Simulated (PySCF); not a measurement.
Gas-phase reaction: 3 B2H6 + 6 N → 2 borazine + 3 H2

Energies from PySCF (xtb for GFN2), thermal terms from the rigid-rotor harmonic-oscillator model, ideal gas at 1 bar. † marks an energy on the PBE0/def2-TZVP geometry and frequencies; other levels use their own. CCSD(T) freezes the core. 6-31G* has spherical d functions here. Open shells (unrestricted): N (multiplicity 4); the rest are closed-shell singlets. GFN2 has no spin-polarisation term. B3LYP is the form with VWN-RPA correlation. CCSD(T) isn't extrapolated to the basis-set limit. The harmonic model lacks anharmonicity and excited electronic states, which grow with temperature; levels with a mode under 35 cm⁻¹ are left out.

ΔH° and ΔS° at 298 K: B3LYP/6-31G* -3882 kJ, -650 J/K; CCSD(T)/def2-SVP† -3660 kJ, -651 J/K; GFN2-xTB -5828 kJ, -647 J/K; HF/6-31G* -2395 kJ, -651 J/K.

Problem. With the heat capacities included, give log10 K (1 bar) at 1000, 1200, 1600, 2000, 2500 K from B3LYP/6-31G*, CCSD(T)/def2-SVP†, GFN2-xTB, HF/6-31G*.

Solution. 
```tsv
T (K)	B3LYP/6-31G*	CCSD(T)/def2-SVP†	GFN2-xTB	HF/6-31G*
1000	168.8	157.0	270.4	91.0
1200	135.0	125.1	219.6	70.2
1600	92.7	85.3	156.1	44.1
2000	67.3	61.3	117.9	28.4
2500	47.0	42.1	87.4	15.9
```
